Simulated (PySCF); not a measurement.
Ligand exchange on a metal centre used in film growth or etching (Nb Cl-OH). All species are isolated molecules in the gas phase. One relaxed conformer stands for each flexible species; it need not be the lowest.

Quantity: redistribution energy (mixed species minus the weighted end members), in kJ/mol.

A: 2 of 5 Cl replaced by OH: [Nb(Cl)3(OH)2]
B: 3 of 5 Cl replaced by OH: [Nb(Cl)2(OH)3]
C: 4 of 5 Cl replaced by OH: [Nb(Cl)(OH)4]

**Question.** Order them by redistribution energy (mixed species minus the weighted end members) (lowest first) at the level PBE-D3(BJ)/def2-TZVP // BP86-D3(BJ)/def2-SVP (PySCF).

**Answer.** B (-30.08 kJ/mol), C (-23.41 kJ/mol), A (-10.71 kJ/mol)
